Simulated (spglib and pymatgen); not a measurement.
NaGa(GeO3)2: monoclinic, a = 10.0907 Å, b = 8.9410 Å, c = 5.5587 Å, α = 90.00°, β = 107.77°, γ = 90.00°.

Q: Compute d for (031) and (3 -1 2) and their interplanar angle.

A: d(031) = 2.597 Å, d(3 -1 2) = 1.755 Å, angle between normals 76.3°; both lie in the zone [7 3 -9].

Q: Give the spacings of the planes (3 0 -1) and (1 -1 2) and the angle between them.

A: d(3 0 -1) = 3.208 Å, d(1 -1 2) = 2.294 Å, angle between normals 93.8°; both lie in the zone [-1 -7 -3].

Q: Compute d for (-1 0 2) and (-2 3 3) and their interplanar angle.

A: d(-1 0 2) = 2.778 Å, d(-2 3 3) = 1.571 Å, angle between normals 32.2°; both lie in the zone [-6 -1 -3].

The structure is the DFT-relaxed one (GGA, GGA+U or r2SCAN) of Materials Project entry mp-1020596. By spglib and pymatgen, symprec 0.01 Å.
